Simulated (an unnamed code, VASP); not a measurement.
# Cross-check of TiTeO between VASP and the unnamed code, part 2 of 2

Wanted: the spread between two codes on one cell, functional and k mesh. Of the first pair: The structure shown is the start of the unnamed-code relaxation below; VASP solves that cell, so the two are compared at the walk's first step.

VASP 6.6.1 and the unnamed code.

So far: The starting structure; the unnamed code: relaxation, RPBE; VASP: single point, RPBE, start cell, pair 1.

## 3. VASP: single point, RPBE, start cell, pair 1 (continued)

Level of this step: RPBE, no spin polarisation; plane waves and PAW (Te, Ti_sv, O) (VASP).

Numbers of over 12 decimals in the logs are rounded to 6 here.

From OUTCAR (step 3):

```text
ion  position               nearest neighbor table
   1  0.667  0.333  0.372-   2 2.55   2 2.55   2 2.55
   2  0.000  0.000  0.314-   3 2.20   3 2.20   3 2.20   1 2.55   1 2.55   1 2.55
   3  0.333  0.667  0.276-   2 2.20   2 2.20   2 2.20

  LATTYP: Found a hexagonal cell.
 ALAT       =     3.2896480000
 C/A-ratio  =     8.9468949261

 Subroutine GETGRP returns: Found  6 space group operations
 (whereof  6 operations were pure point group operations)

The static configuration has the point symmetry C_3v.

 Found     10 irreducible k-points:

   k-points           NKPTS =     10   k-points in BZ     NKDIM =     10   number of bands    NBANDS=     18

   dimension x,y,z NGX =    24 NGY =   24 NGZ =  224
   dimension x,y,z NGXF=    48 NGYF=   48 NGZF=  448

   ENCUT  =  520.0 eV  38.22 Ry    6.18 a.u.   6.12  6.12 54.72*2*pi/ulx,y,z

   NELECT =      24.0000    total number of electrons

 k-points in reciprocal lattice and weights: Automatic mesh
   0.00000000  0.00000000  0.00000000       0.016
   0.12500000  0.00000000  0.00000000       0.094
   0.25000000  0.00000000  0.00000000       0.094
   0.37500000  0.00000000  0.00000000       0.094
   0.50000000  0.00000000  0.00000000       0.047
   0.12500000  0.12500000  0.00000000       0.094
   0.25000000  0.12500000  0.00000000       0.188
   0.37500000  0.12500000  0.00000000       0.188
   0.25000000  0.25000000  0.00000000       0.094
   0.37500000  0.25000000  0.00000000       0.094

 dipolmoment           0.000000      0.000000     -0.120654 electrons x Angstroem

 average (electrostatic) potential at core
       1 -97.5991       2 -85.0055       3 -78.4179

 E-fermi :  -2.9585

 k-point     1 :       0.0000    0.0000    0.0000
  band No.  band energies     occupation
    ...
      6     -16.4898      2.00000
      7      -8.1842      2.00000
      8      -6.3491      2.00000
      9      -6.3491      2.00000
     10      -5.4153      2.00000
     11      -2.4944      0.00019
     12      -2.4944      0.00019
     13      -2.3616      0.00001
     14      -2.3616      0.00001
     15      -2.1953      0.00000
    ...

 k-point     2 :       0.1250    0.0000    0.0000
  band No.  band energies     occupation
    ...
      8      -6.5927      2.00000
      9      -6.2935      2.00000
     10      -5.1617      2.00000
     11      -3.7921      2.00000
     12      -3.1602      1.96526
     13      -2.4144      0.00004
     14      -1.7819      0.00000
     15      -1.6688      0.00000
     16       0.4296      0.00000
     17       0.8291      0.00000
    ...

 k-point     3 :       0.2500    0.0000    0.0000
  band No.  band energies     occupation
    ...
      8      -6.8444      2.00000
      9      -6.1944      2.00000
     10      -5.9826      2.00000
     11      -4.8304      2.00000
     12      -3.7518      2.00000
     13      -2.6750      0.00688
     14      -1.4309      0.00000
     15      -1.3887      0.00000
     16      -0.4116      0.00000
     17       0.8174      0.00000
    ...

  Total        3.2434253      3.2434259      2.8613406      0.0000000     -0.0000000      0.0000000
  in kB       18.8392318     18.8392353     16.6199167      0.0000000     -0.0000000      0.0000000
  external PRESSURE =      18.0994613 kB  Pullay stress =       0.0000000 kB

  energy-cutoff  :      520.00
  volume of cell :      275.84
      direct lattice vectors                 reciprocal lattice vectors
     3.289648000  0.000000000  0.000000000     0.303983891  0.175505165  0.000000000
    -1.644824000  2.848919000  0.000000000     0.000000000  0.351010331  0.000000000
     0.000000000  0.000000000 29.432135000     0.000000000  0.000000000  0.033976468

 POSITION                                       TOTAL-FORCE (eV/Angst)
 -----------------------------------------------------------------------------------
      1.64482      0.94964     10.95040        -0.000000     -0.000000      3.921547
      0.00000      0.00000      9.24511        -0.000000     -0.000000     -7.344974
     -0.00000      1.89928      8.13434         0.000000      0.000000      3.423428
 -----------------------------------------------------------------------------------
    total drift:                                0.000000      0.000305     -0.000772

  FREE ENERGIE OF THE ION-ELECTRON SYSTEM (eV)
  ---------------------------------------------------
  free  energy   TOTEN  =       -18.5460417751 eV

  energy  without entropy=      -18.5375842433  energy(sigma->0) =      -18.54181301

 vacuum level on the upper side and lower side of the slab         1.259         3.588

 total charge
# of ion       s       p       d       tot
------------------------------------------
    1        1.393   2.137   0.075   3.605
    2        2.181   6.178   1.852  10.210
    3        1.584   3.290   0.000   4.875
--------------------------------------------------
tot          5.158  11.605   1.927  18.689

[... 3 further parts left out ...]
```

This run has no spin polarisation, so a moment on Ti, if there is one, isn't seen.

## 4. Differences

Known differences besides the potentials themselves: the unnamed code cuts the interaction across the vacuum, VASP repeats the sheet with a dipole correction (LDIPOL); the data sets hold 34 valence electrons in the unnamed code (on its default PAW (the set named soft_2) files) and 24 in VASP; the cutoff is 420 eV in the unnamed code and 520 eV in VASP; the unnamed code makes its cores anew for this functional, VASP keeps those of its PBE data sets. Total energies have different zeros and are not compared.

Forces (eV/Å; atoms numbered as in POSCAR):

```
atom       unnamed x, y, z          VASP x, y, z
 Te1   0.000, 0.000, 3.900   0.000, 0.000, 3.922
 Ti2  0.000, 0.000, -7.347  0.000, 0.000, -7.345
  O3   0.000, 0.000, 3.447   0.000, 0.000, 3.423
```

The forces differ by 11 meV/Å r.m.s., which is 0.4 % of the r.m.s. force of 3.001 eV/Å (both taken over all components). Where the cell holds vacuum, a pressure given here is an average over it and none of the material.

## 5. The unnamed code: relaxation, RPBE

This run makes the geometry at which the two programs are then compared.

The structure compared here is the end of the unnamed-code relaxation.

This is the run of step 2 again, met here at its other cell.

## 6. VASP: single point, RPBE, relaxed cell, pair 2

The same cell, functional, mesh and smearing now go to VASP, with its own data sets.

Input file INCAR:

```
SYSTEM = TiTeO
PREC = Accurate
ENCUT = 520
EDIFF = 1E-06
NELM = 120
ISMEAR = -1
SIGMA = 0.05
LREAL = .FALSE.
ALGO = Normal
GGA = RP
NBANDS = 18
LASPH = .TRUE.
LORBIT = 11
LWAVE = .FALSE.
LCHARG = .FALSE.
ISIF = 2
LDIPOL = .TRUE.
IDIPOL = 3
DIPOL = 0.5 0.5 0.321
LVHAR = .TRUE.
GGA_COMPAT = .FALSE.
NELMDL = -8
```

Input file POSCAR:

```
TiTeO
1.0
    3.3578695668     -0.0000000059      0.0000000000
   -1.6789347783      2.9080003504      0.0000000000
    0.0000000000      0.0000000000     29.4321353335
Te Ti O
1 1 1
Direct
    0.6666666667      0.3333333333      0.3743320479
    0.0000000000      0.0000000000      0.3052086361
    0.3333333333      0.6666666667      0.2830076150
```

Input file KPOINTS:

```
Automatic mesh
0
Gamma
8 8 1
0 0 0
```

Potentials, in the order of the species: Te, Ti_sv and O (PBE family, release 64).

Run with:

```sh
> mpirun -np 1 vasp_std
```

The log of the run:

```text
[banner, memory and clock lines left out]
running    1 mpi-ranks, on    1 nodes
[...]
[... a notice as in an earlier step ...]

 LDA part: xc-table for (Slater+PW92), standard interpolation
 POSCAR, INCAR and KPOINTS ok, starting setup
[...]
entering main loop
       N       E                     dE             d eps       ncg     rms          rms(c)
DAV:   1     0.184536898093E+03    0.18454E+03   -0.10866E+04   448   0.101E+03
DAV:   2     0.713819456051E+01   -0.17740E+03   -0.17232E+03   472   0.250E+02
DAV:   3    -0.231742115799E+02   -0.30312E+02   -0.30150E+02   542   0.100E+02
DAV:   4    -0.249216349751E+02   -0.17474E+01   -0.17396E+01   540   0.236E+01
[...]
DAV:  27    -0.199492729026E+02   -0.36326E-05   -0.13274E-07   324   0.224E-03    0.254E-04
DAV:  28    -0.199492756097E+02   -0.27071E-05   -0.99443E-08   318   0.130E-03    0.650E-04
DAV:  29    -0.199492761133E+02   -0.50364E-06   -0.14053E-08   306   0.959E-04
   1 F= -.19949276E+02 E0= -.19942610E+02  d E =-.133327E-01
```

Parts of OUTCAR (step 6):

```text
  Total        0.0604198      0.0604198      0.0026402     -0.0000000      0.0000000      0.0000000
  in kB        0.3368290      0.3368290      0.0147186     -0.0000000      0.0000000      0.0000000
  external PRESSURE =       0.2294589 kB  Pullay stress =       0.0000000 kB

 POSITION                                       TOTAL-FORCE (eV/Angst)
 -----------------------------------------------------------------------------------
      1.67893      0.96933     11.01739         0.000000     -0.000000      0.010031
      0.00000      0.00000      8.98294         0.000000      0.000000      0.008554
      0.00000      1.93867      8.32952        -0.000000      0.000000     -0.018585
 -----------------------------------------------------------------------------------
    total drift:                               -0.000000      0.000000     -0.000242

  FREE ENERGIE OF THE ION-ELECTRON SYSTEM (eV)
  ---------------------------------------------------
  free  energy   TOTEN  =       -19.9492761133 eV

  energy  without entropy=      -19.9359433873  energy(sigma->0) =      -19.94260975

[... 1 part as in an earlier step ...]

[... 2 further parts left out ...]
[key lines of the parts left out:]
E-fermi :  -1.5065
```

## 7. Comparison

What differs besides the data sets and the points named for the pairs above, as far as they apply: the data sets hold 34 valence electrons in the unnamed code (on its default PAW (the set named soft_2) files) and 24 in VASP. Total energies have different zeros and are not compared.

The largest component of a force difference here is 19 meV/Å. Where the cell holds vacuum, a pressure given here is an average over it and none of the material.

## 8. Results

| Property | Result |
| --- | --- |
| r.m.s. force difference (single point, RPBE, start cell, pair 1) | 0.36 % of the r.m.s. force |
| r.m.s. force difference (single point, RPBE, relaxed cell, pair 2) | 7.9 meV/Å |

What this shows: The r.m.s. force difference is 7.9 meV/Å (single point, RPBE, relaxed cell, pair 2), within the 12 meV/Å picked in this series as the mark of a large difference. The data sets hold unlike numbers of valence electrons (34 in the unnamed code and 24 in VASP), so part of the differences may come from the potentials. How closely two codes agree says nothing of how well the functional describes the real material.

[Lines on the potential files, build, host, timing and source positions are cut from VASP's logs without a mark.]

[Logs are printed without paths, hosts, clocks, repeated set-up lines and the standing remarks that a program may print on its own settings, such as how far it seeks lower states.]

[Hosts, paths, dates, database ids (printed as entryN), source tags and the programs' standing remarks are cut or masked in the printed files.]

[VASP runs that did not converge can be left out without a line of their own.]
